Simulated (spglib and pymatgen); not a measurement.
Be5Pt in F-43m

```cif
data_Be20Pt4
_chemical_formula_sum 'Be20 Pt4'
_space_group_name_H-M_alt 'F-43m'
_space_group_IT_number 216
_space_group_name_Hall 'F -4 2 3'
_cell_length_a 5.96260
_cell_length_b 5.96260
_cell_length_c 5.96260
_cell_angle_alpha 90.000
_cell_angle_beta 90.000
_cell_angle_gamma 90.000
loop_
_atom_site_label
_atom_site_type_symbol
_atom_site_symmetry_multiplicity
_atom_site_Wyckoff_symbol
_atom_site_fract_x
_atom_site_fract_y
_atom_site_fract_z
_atom_site_occupancy
Be1 Be 4 c 0.25000 0.25000 0.25000 1
Be2 Be 16 e 0.62426 0.62426 0.62426 1
Pt1 Pt 4 a 0.00000 0.00000 0.00000 1
```

What layers does a cut along (111) meet, and what is the surface unit cell?

Surface mesh 4.216 Å × 4.216 Å, angle 120.0°, area 15.39 Å². The stacking repeats (up to a lateral shift) every 3.443 Å. Layers (atoms within 0.1 Å grouped), per mesh:

```json
[
 {"layer": "1", "height (Å)": "0.00", "atoms": "Be3", "gap to next (Å)": "1.29"},
 {"layer": "2", "height (Å)": "1.29", "atoms": "Be", "gap to next (Å)": "0.42"},
 {"layer": "3", "height (Å)": "1.71", "atoms": "Be", "gap to next (Å)": "0.44"},
 {"layer": "4", "height (Å)": "2.15", "atoms": "Pt", "gap to next (Å)": "1.29"}
]
```

Coordinates from mp-1072399 of the Materials Project (computed, not measured). Analysis: spglib and pymatgen, 0.01 Å.
